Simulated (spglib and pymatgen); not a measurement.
Space group C2/m (No. 12); a = 14.2320 Å, b = 5.8172 Å, c = 7.3528 Å, α = γ = 90.00°, β = 113.51°

```tsv
atom	site	symmetry	x	y	z
Mo	4i	m	0.1693	0.0000	0.6596
Pb	4i	m	0.0124	0.5000	0.2554
Pb	4i	m	0.1365	0.0000	0.1127
O	4g	2	0.0000	0.2530	0.0000
O	4i	m	0.2998	0.0000	0.6946
O	8j	1	0.3542	0.2578	0.2211
O	4i	m	0.0897	0.0000	0.4002
```

Treat the ions as point charges Mo +6, Pb +2, O -2: what are the Madelung potentials and the lattice sum per formula unit?

Ewald energy -337.61 eV per MoPb2O5 (-32574 kJ/mol). Potentials: Mo (4i) -56.74 V, Pb (4i at 0.012, 0.500, 0.255) -22.91 V, Pb (4i at 0.136, 0.000, 0.113) -22.00 V, O (4g) 13.51 V, O (4i at 0.300, 0.000, 0.695) 27.58 V, O (8j) 26.95 V, O (4i at 0.090, 0.000, 0.400) 27.47 V (zero of potential: the cell average). This is the point-charge term alone, without repulsion, polarisation or covalency.

Coordinates from mp-21138 of the Materials Project (computed, not measured). Analysis: spglib and pymatgen, 0.01 Å.
